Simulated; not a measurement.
Input and output of a self-consistent single point for AlN (Imm2, 2 atoms in the cell) (unnamed code).

Computed with PBEsol, default PAW files made with PBE (plane waves; the unnamed code).

The change in words: 1 x 1 x 1 supercell, one N atom moved by 0.02 angstrom along z. Reference geometry:
```
AlN
1.0
    0.00000     2.20095     2.20095
    2.20095     0.00000     2.20095
    2.20095     2.20095     0.00000
Al N
1 1
Direct
  0.00000   0.00000   0.00000
  0.25000   0.25000   0.25000
```

Reference input (self-consistent single point, DFT, PBEsol, plane waves, default PAW files made with PBE): basis.ecutwfc = 30.9 Ry; kpoints.mp_grid.grid = 10 10 10; hamiltonian.xc = pbesol; hamiltonian.pseudopotentials = {kind: paw} (the program's default PAW files); scf.occupations.method = fermi_dirac; scf.occupations.width = 0.0037 Ry. This run's input differs from it in these lines:

Input for the unnamed code:
```diff
@@ -8,3 +8,3 @@
     - { symbol: Al, position: [0.00000000, 0.00000000, 0.00000000] }
-    - { symbol: N, position: [0.25000000, 0.25000000, 0.25000000] }
+    - { symbol: N, position: [0.25454300, 0.25454300, 0.24545700] }
 basis:
```

The program printed (abridged):

```
SCF iter   1: F=—  HF=-905.913948 eV  |F-HF|=—  |Δ(HF+E_count)|=         —  Δρ=9.85e-3  dr2=2.23e-2  ethr=1.77e-3  ⟨swp⟩=4.7  Hψ=10060  notcnv=0
all-band conjugate gradients solve this SCF's bands
preconditioner: auto → none
SCF iter   2: F=—  HF=-905.908525 eV  |F-HF|=—  |Δ(HF+E_count)|=   5.42e-3  Δρ=4.33e-3  dr2=3.16e-3  ethr=2.79e-4  ⟨swp⟩=2.7  Hψ=3805  notcnv=0
SCF iter   3: F=—  HF=-905.907555 eV  |F-HF|=—  |Δ(HF+E_count)|=   9.70e-4  Δρ=6.05e-4  dr2=4.51e-5  ethr=3.95e-5  ⟨swp⟩=2.5  Hψ=2205  notcnv=0
SCF iter   4: F=—  HF=-905.907588 eV  |F-HF|=—  |Δ(HF+E_count)|=   3.22e-5  Δρ=5.81e-5  dr2=2.49e-7  ethr=5.64e-7  ⟨swp⟩=2.0  Hψ=1866  notcnv=0
iter 5 did not close the SCF: its close was put off for the readings that it lacked (scf_convergence_deferred on its scf_iter line)
SCF iter   5: F=-905.907588 eV  HF=-905.907588 eV  |F-HF|=1.08e-9  |Δ(HF+E_count)|=   1.12e-7  Δρ=5.20e-6  dr2=2.31e-9  ethr=3.12e-9  ⟨swp⟩=2.5  Hψ=2053  notcnv=0
SCF iter   6: F=-905.907588 eV  HF=-905.907588 eV  |F-HF|=2.24e-11  |Δ(HF+E_count)|=   1.44e-9  Δρ=5.42e-7  dr2=2.26e-11  ethr=2.88e-11  ⟨swp⟩=1.0  Hψ=4118  notcnv=0
SCF 1 converged in 6 iterations: F = -905.907588 eV  dr2 = 2.26e-11
Free energy (F): -905.907588 eV
Internal energy: -905.907588 eV  (E = F + TS)
E sigma→0 (E₀):  -905.907588 eV
Fermi energy:    8.278382 eV
--- Forces (eV/Å), atoms counted from 1 ---
  atom   1  Al     0.00000000    -0.00000000     0.27169658
  atom   2  N     -0.00000000     0.00000000    -0.27169877
--- Stress (GPa, compression-positive) ---
       -3.141991      -1.199802       0.000000
       -1.199802      -3.141991       0.000000
       -0.000000       0.000000      -3.211547
  P = ⅓ Tr σ = -3.1652 GPa (-31.652 kbar)
  The stress holds the Pulay correction. Without it, at fixed plane waves, as pw.x and ABINIT print it: P = -3.6709 GPa
```

The run converged in 6 iterations. Against the reference run the free energy rises by 1.4 meV/atom, the pressure moves little (-3.21 to -3.17 GPa), the largest force goes from 0.000 to 0.272 eV/Å and the gap on the mesh goes from 3.184 to 3.131 eV.

The starting cell has typed, rounded lattice constants, without a prior relaxation at this level. Its lattice was rescaled by up to half a per cent. For this run, on top of that: 1 x 1 x 1 supercell, one N atom moved by 0.02 angstrom along z. With a pressure of about -3 GPa the cell is away from its equilibrium volume at this level. The unnamed code's pressure includes its estimate of the finite-basis (Pulay) stress. Without the estimate this run gives -3.67 GPa.
